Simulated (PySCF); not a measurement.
Excitations are Tamm–Dancoff values on a coarser integration grid. The basis has no diffuse functions, so Rydberg states are missing or too high.

Z-matrix (Å, degrees):
```
C
C 1 1.3612
O 2 1.3157 1 123.89
H 3 1.0029 2 106.07 1 0.00
H 1 1.0793 2 120.18 3 -180.00
H 2 1.0852 3 113.65 4 180.00
C 1 1.4333 5 120.38 2 -179.99
O 7 1.2369 1 123.48 5 -180.00
H 7 1.1018 8 119.00 4 179.99
```
Charge 0, multiplicity 1.

Q: Estimate the LUMO, S1–T1 gap (TDA) and total energy that PBE-D3(BJ)/def2-TZVP // B3LYP-D3(BJ)/def2-TZVP (PySCF) returns for this input.

A: 
| Item | Value |
|---|---|
| LUMO | -2.74 eV |
| S1–T1 gap (TDA) | 0.46 eV |
| total energy | -266.9688 Ha |
